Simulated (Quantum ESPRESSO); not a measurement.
**Refining one setting for SrSeO4 (P1, 24 atoms in the cell)**

```xyz
24
Lattice="6.8788 0.0000 0.0000 0.0000 7.3607 0.0000 -5.2366 0.0000 6.9191" Properties=species:S:1:pos:R:3 pbc="T T T"
Sr    -0.2690     4.8249     1.9469
Sr     1.8258     2.5514     5.0364
Sr     4.5692     1.1109     1.4731
Sr    -2.9665     6.2225     5.4036
Se     3.1673     4.8895     2.0534
Se    -1.5558     2.4189     4.8091
Se     1.1013     1.2251     1.3812
Se     0.5179     6.1905     5.6444
O      2.2129     5.2502     0.7934
O     -0.4736     2.0940     6.0794
O      2.1288     1.6046     2.6305
O     -0.5239     5.7899     4.2676
O      2.1436     4.4774     3.3815
O     -0.4736     2.8895     3.5581
O      2.1782     0.7871     0.1308
O     -0.5009     6.5453     6.8434
O      1.6041     7.3561     5.2375
O      0.0304     0.0537     1.6873
O     -2.6368     3.6490     5.1980
O      4.2863     3.6729     1.6848
O      1.4245     4.8710     6.0948
O      0.1865     2.5360     0.8197
O     -2.3575     1.1956     4.2123
O      4.0865     6.1220     2.6624
```

Method: LDA (PZ), GBRV 1.5 ultrasoft (LDA) pseudopotentials (plane waves; Quantum ESPRESSO).

The starting cell comes from a database of computed structures (which also holds hypothetical and non-ambient phases and stackings), without a prior relaxation at this level. Its atoms were displaced at random from the sites of space group no. 14. In the base run, with a pressure of about -5 GPa the cell is away from its equilibrium volume at this level. In the base run, forces exceed 1 eV/Å.

Held fixed: ecutwfc = 40 Ry; occupations = smearing; smearing = gaussian; degauss = 0.000734986 Ry; potentials = {Sr: sr_lda_v1.uspp.F.UPF, Se: se_lda_v1.uspp.F.UPF, O: o_lda_v1.2.uspp.F.UPF}; K_POINTS = automatic 3 3 3 0 0 0; conv_thr = 1e-08 Ry.

ΔF is the free energy per atom less that of the last row (480 Ry).

| ecutrho | ΔF (meV/atom) | pressure (GPa) | largest force (eV/Å) | gap on the mesh (eV) |
|---|---|---|---|---|
| 80 Ry | -10.0 | -4.47 | 5.320 | 3.257 |
| 120 Ry | -0.27 | -5.05 | 5.314 | 3.253 |
| 160 Ry | 0.07 | -5.06 | 5.313 | 3.252 |
| 200 Ry | 0.05 | -5.06 | 5.313 | 3.252 |
| 240 Ry | 0.03 | -5.06 | 5.313 | 3.252 |
| 320 Ry | 0.01 | -5.06 | 5.313 | 3.252 |
| 400 Ry | 0.00 | -5.06 | 5.313 | 3.252 |
| 480 Ry | 0.00 | -5.06 | 5.313 | 3.252 |

Pressure within 0.2 GPa of the last row: from ecutrho = 120 Ry on; the one before it is off by 0.59 GPa. The value it settles on is -5.1 GPa at this level of theory and with the other settings as held.

Largest force within 0.005 eV/Å of the last row: from ecutrho = 120 Ry on; the one before it is off by 0.0069 eV/Å. The value it settles on is 5.313 eV/Å at this level of theory and with the other settings as held.

Gaps are taken between levels on the mesh.
